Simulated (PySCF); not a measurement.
Gas-phase reaction: 2 SiHCl3 + CH4 + C2H2 (acetylene) + SiH4 = 3 CH3SiHCl2

Computed with PySCF and rigid-rotor harmonic-oscillator thermochemistry at 1 bar. † marks an energy on the PBE0/def2-TZVP geometry and frequencies; other levels use their own. MP2 freezes the core. All species are closed-shell singlets. MP2 isn't extrapolated to the basis-set limit; its ΔH°(298 K) is -363.6 kJ in def2-SVP and -382.2 kJ in def2-TZVPP. The harmonic model lacks anharmonicity and excited electronic states, which grow with temperature; levels with a mode under 35 cm⁻¹ are left out. Internal rotation in CH3SiHCl2 is treated as a harmonic vibration of one conformer, which makes the entropy rough.

ΔH° and ΔS° at 298 K: MP2/def2-SVP† -364 kJ, -231 J/K; MP2/def2-TZVPP† -382 kJ, -231 J/K; PBE/def2-SVP -393 kJ, -230 J/K; PBE0/def2-SVP† -419 kJ, -231 J/K; PBE0/def2-TZVP -406 kJ, -231 J/K.

### Question
With the heat capacities included, give log10 K (1 bar) at 500, 600, 1000, 1200, 1800 K from MP2/def2-SVP†, MP2/def2-TZVPP†, PBE/def2-SVP, PBE0/def2-SVP†, PBE0/def2-TZVP.

### Answer
```
T (K)  MP2/def2-SVP†  MP2/def2-TZVPP†  PBE/def2-SVP  PBE0/def2-SVP†  PBE0/def2-TZVP
-----  -------------  ---------------  ------------  --------------  --------------
500             25.9             27.9          29.1            31.7            30.4
600             19.6             21.2          22.3            24.4            23.3
1000             7.1              8.1           8.7            10.0             9.3
1200             4.0              4.8           5.4             6.4             5.9
1800            -1.0             -0.4           0.0             0.6             0.3
```
